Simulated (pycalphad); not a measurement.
Computed with pycalphad from the COST 507 light-alloy database (1999), at 1 atm. No gas phase is included, though pure Zn would boil below 1450 K. These are 1990s assessments: newer ones move some temperatures and phases. Diffusion is slow at the low end, where real alloys seldom reach equilibrium.

Molar enthalpy of Zn-70.3Cu (at.%) in equilibrium (SER reference):

| T (K) | H (kJ/mol) | phases |
|---|---|---|
| 1450 | 36.54 | LIQUID |
| 1400 | 34.97 | LIQUID |
| 1350 | 33.40 | LIQUID |
| 1300 | 31.84 | LIQUID |
| 1250 | 30.30 | LIQUID |
| 1225 | 29.53 | LIQUID |
| 1200 | 21.11 | FCC_A1 + LIQUID |
| 1175 | 16.97 | FCC_A1 |
| 1150 | 16.22 | FCC_A1 |
| 1100 | 14.74 | FCC_A1 |
| 1050 | 13.26 | FCC_A1 |
| 1000 | 11.79 | FCC_A1 |
| 950 | 10.32 | FCC_A1 |
| 900 | 8.86 | FCC_A1 |
| 850 | 7.42 | FCC_A1 |
| 800 | 5.98 | FCC_A1 |
| 750 | 4.55 | FCC_A1 |
| 700 | 3.14 | FCC_A1 |
| 650 | 1.75 | FCC_A1 |
| 600 | 0.37 | FCC_A1 |
| 550 | -0.98 | FCC_A1 |
| 500 | -2.31 | FCC_A1 |
| 450 | -3.63 | FCC_A1 |
| 400 | -4.92 | FCC_A1 |
| 350 | -6.20 | FCC_A1 |

Cooling from 1225 K to 1175 K, across the freezing range, releases 12.6 kJ/mol, or 196 J/g. The slope is 31 J/(mol K) in the liquid and 30 J/(mol K) just below the solidus, where it includes any heat of precipitation. Liquidus 1221 K, solidus 1190 K. Changes were sought between steps of 25 K, so a narrower field can be missed.

FCC_A1 is fcc.
